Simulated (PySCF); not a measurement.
Gas-phase reaction: 4 CH2F + 2 C2HF ⇌ 6 CHF + C2H4

Energies from PySCF, thermal terms from the rigid-rotor harmonic-oscillator model, ideal gas at 1 bar. † marks an energy on the PBE0/def2-TZVP geometry and frequencies; other levels use their own. CCSD(T) freezes the core. 6-31G* has spherical d functions here. Open shells (unrestricted): CH2F (multiplicity 2); the rest are closed-shell singlets. B3LYP is the form with VWN-RPA correlation. CH2F, CHF: computed as isolated molecules; such fragments, hydroxides, amides, oligomers or adducts are transient or little studied in the gas. CCSD(T) isn't extrapolated to the basis-set limit; its ΔH°(298 K) is 844.5 kJ in def2-SVP and 823.5 kJ in def2-TZVPP. The harmonic model lacks anharmonicity and excited electronic states, which grow with temperature; levels with a mode under 35 cm⁻¹ are left out.

ΔH° and ΔS° at 298 K: B3LYP/6-31G* 876 kJ, 157 J/K; CCSD(T)/def2-SVP† 844 kJ, 156 J/K; HF/6-31G* 853 kJ, 168 J/K; PBE0/def2-SVP† 996 kJ, 156 J/K; PBE0/def2-TZVP 969 kJ, 156 J/K; ωB97M-V/def2-TZVP† 820 kJ, 156 J/K.

**Question.** With the heat capacities included, give log10 K (1 bar) at 500, 600, 800, 1200, 1400 K from B3LYP/6-31G*, CCSD(T)/def2-SVP†, HF/6-31G*, PBE0/def2-SVP†, PBE0/def2-TZVP, ωB97M-V/def2-TZVP†.

**Answer.** 
| T (K) | B3LYP/6-31G* | CCSD(T)/def2-SVP† | HF/6-31G* | PBE0/def2-SVP† | PBE0/def2-TZVP | ωB97M-V/def2-TZVP† |
|---|---|---|---|---|---|---|
| 500 | -83.5 | -80.2 | -80.4 | -96.0 | -93.2 | -77.6 |
| 600 | -68.3 | -65.6 | -65.6 | -78.8 | -76.4 | -63.5 |
| 800 | -49.4 | -47.4 | -47.1 | -57.3 | -55.5 | -45.8 |
| 1200 | -30.6 | -29.3 | -28.8 | -35.9 | -34.8 | -28.3 |
| 1400 | -25.3 | -24.2 | -23.6 | -29.9 | -28.9 | -23.3 |
